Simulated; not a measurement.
A geometry optimisation was started from the structure below. [AlH2(NMe3)]+, ligands placed rigidly round Al1: trigonal planar.

```xyz
16

Al     0.9581     1.6637    -0.0021
H      2.4818     1.6637    -0.0021
H      0.1975     2.9811    -0.0021
C     -1.3548     0.1996     0.5885
N     -0.0294    -0.0468    -0.0021
C      0.7441    -1.0111     0.7930
C     -0.1705    -0.5409    -1.3803
H     -1.9618    -0.7080     0.5949
H     -1.8740     0.9739     0.0129
H     -1.2402     0.5608     1.6148
H      1.7533    -1.1021     0.3753
H      0.2708    -1.9956     0.7946
H      0.8300    -0.6564     1.8234
H     -0.7024    -1.4947    -1.4060
H     -0.7222     0.1882    -1.9784
H      0.8195    -0.6755    -1.8242
```
Charge +1, spin multiplicity 1.

**Question.** What does the optimisation end at, by PBE/def2-TZVP, restricted as run?

**Answer.** After 16 energy evaluations the energy has fallen by 5.16 kcal/mol and the intended bonds are there, in a shape that is planar with angles of 111°, 111° and 139°. The end point (Cs): minimum.

Final distances Al1–H2 1.573 Å, Al1–H3 1.573 Å, Al1–N5 1.980 Å; angles at Al1 111, 111, 139°.

Bonds are judged by distance (1.2 times the sum of covalent radii, 1.32 for bridging hydrogen, 1.5 where pieces are held stiffly; atoms across a flat four-ring of two O, N, S or halogen bridges, and doubly bridged s-block atoms, are not joined).
